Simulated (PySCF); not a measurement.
Gas-phase reaction: BaCl2 = BaCl + Cl

Energies from PySCF (xtb for GFN2), thermal terms from the rigid-rotor harmonic-oscillator model, ideal gas at 1 bar. 'Table' is the NASA 1993 thermochemical table (part measured, part estimated). S°(298 K) at PBE0/def2-TZVP differs from the NASA 1993 table for BaCl2 (-5 J/mol/K); whether the harmonic model or the table's entry is off was not settled. † marks an energy on the PBE0/def2-TZVP geometry and frequencies; other levels use their own. MP2 and CCSD(T) freeze the core. Open shells (unrestricted): BaCl (multiplicity 2), Cl (multiplicity 2, electronic degeneracy 6); the rest are closed-shell singlets. GFN2 has no spin-polarisation term. Spin-orbit splitting is ignored; it lowers the true energy and changes the entropy of Cl. Ba: scalar-relativistic def2 core potential, no spin-orbit coupling. MP2 isn't extrapolated to the basis-set limit; its ΔH°(298 K) is 435.9 kJ in def2-SVP and 474.6 kJ in def2-TZVPP. CCSD(T) isn't extrapolated to the basis-set limit; its ΔH°(298 K) is 422.4 kJ in def2-SVP and 457.8 kJ in def2-TZVPP. The harmonic model lacks anharmonicity and excited electronic states, which grow with temperature; levels with a mode under 35 cm⁻¹ are left out. Soft modes under 120 cm⁻¹ make the harmonic entropy rough for BaCl2. The table's entry may be an old estimate for BaCl2, BaCl (not checked at source).

ΔH° and ΔS° at 298 K: table 478 kJ, 98 J/K; BLYP/def2-TZVP† 450 kJ, 107 J/K; CCSD(T)/def2-TZVPP† 458 kJ, 107 J/K; GFN2-xTB 284 kJ, 101 J/K; MP2/def2-SVP† 436 kJ, 107 J/K.

Task: With the heat capacities included, give log10 K at 800, 1000, 1600, 2000, 2500 K for each.

Result: 
```json
[
 {"T (K)": "800", "table": "-26.0", "BLYP/def2-TZVP†": "-23.8", "CCSD(T)/def2-TZVPP†": "-24.3", "GFN2-xTB": "-13.2", "MP2/def2-SVP†": "-22.9"},
 {"T (K)": "1000", "table": "-19.8", "BLYP/def2-TZVP†": "-17.9", "CCSD(T)/def2-TZVPP†": "-18.3", "GFN2-xTB": "-9.5", "MP2/def2-SVP†": "-17.2"},
 {"T (K)": "1600", "table": "-10.4", "BLYP/def2-TZVP†": "-9.1", "CCSD(T)/def2-TZVPP†": "-9.4", "GFN2-xTB": "-4.0", "MP2/def2-SVP†": "-8.6"},
 {"T (K)": "2000", "table": "-7.2", "BLYP/def2-TZVP†": "-6.2", "CCSD(T)/def2-TZVPP†": "-6.4", "GFN2-xTB": "-2.1", "MP2/def2-SVP†": "-5.8"},
 {"T (K)": "2500", "table": "-4.7", "BLYP/def2-TZVP†": "-3.8", "CCSD(T)/def2-TZVPP†": "-4.0", "GFN2-xTB": "-0.6", "MP2/def2-SVP†": "-3.5"}
]
```
Ten kJ in ΔG° is worth 0.65 decades in K at 800 K and 0.21 at 2500 K. Holding ΔH° and ΔS° at their 298 K values would give -4.9 (table), -3.8 (BLYP/def2-TZVP†), -4.0 (CCSD(T)/def2-TZVPP†) at 2500 K.
